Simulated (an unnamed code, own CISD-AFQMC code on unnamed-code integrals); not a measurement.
BCl2, SMILES `Cl[B-]Cl` (excited triplet) (charge -1, multiplicity 3). This triplet is an excited state, 1.21 eV above the relaxed singlet at the level composite: frozen-core CCSD(T) with HF/aug-cc-pVQZ and the correlation energy extrapolated as X^-3 from aug-cc-pVTZ and aug-cc-pVQZ, plus CCSDT(Q) minus CCSD(T) in aug-cc-pVDZ // B3LYP-D3(BJ)/def2-TZVPD (unnamed code).

Z-matrix (Å, degrees):
```
B
Cl 1 1.8431
Cl 1 1.8432 2 120.18
```
Charge -1, spin multiplicity 3.

Frozen-core energies in aug-cc-pVDZ from the unnamed code at a geometry from B3LYP-D3(BJ)/def2-TZVPD; the HF reference has <S^2> = 2.01 and the T1 diagnostic is 0.017.

| level | energy (Ha) |
|---|---|
| HF | -943.71631 |
| MP2 | -944.07429 |
| CCSD | -944.10326 |
| CCSD(T) | -944.11542 |

Question: Estimate the energies of CCSDT, phaseless AFQMC, CISD trial (own CISD-AFQMC code on the unnamed code integrals; ±0.32 mHa) and CCSDT(Q), and give each level's difference from CCSDT(Q).

Answer: 
| level | energy (Ha) | difference from CCSDT(Q) (mHa) |
|---|---|---|
| MP2 | -944.07429 | 43.09 |
| CCSD | -944.10326 | 14.12 |
| CCSD(T) | -944.11542 | 1.96 |
| CCSDT | -944.11645 | 0.92 |
| phaseless AFQMC, CISD trial (own CISD-AFQMC code on the unnamed code integrals; ±0.32 mHa) | -944.11720 | 0.18 |
| CCSDT(Q) | -944.11738 | 0.00 |
